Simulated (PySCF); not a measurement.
The bridging unit E of a benzo-fused heterole is swapped. Isolated molecules, 0 K electronic values unless said otherwise. Strings in code marks are SMILES.

Calculation: PySCF with PBE0-D3(BJ)/def2-TZVP // PBE0-D3(BJ)/def2-SVP. All candidates: neutral, multiplicity 1. Delta-SCF ions had no search for a lower state. 

```json
{
 "dipole_moment": "0.45 D",
 "LUMO": "-1.33 eV",
 "vertical ionisation energy (Delta-SCF)": "8.19 eV"
}
```

### Question
Identify which member has these values.
(A) `C1=Cc2ccccc2C1`
(B) `[CH]1=Cc2cccc[c]2[GeH2]1`
(C) `[CH]1=Cc2cccc[c]2[AlH]1`
(D) `c1ccc2[se]ccc2c1`

### Answer
B, `[CH]1=Cc2cccc[c]2[GeH2]1`. The others give `c1ccc2[se]ccc2c1`: 0.54 D, -0.91 eV, 7.92 eV; `C1=Cc2ccccc2C1`: 0.74 D, -0.71 eV, 7.99 eV; `[CH]1=Cc2cccc[c]2[AlH]1`: 0.41 D, -2.07 eV, 8.10 eV
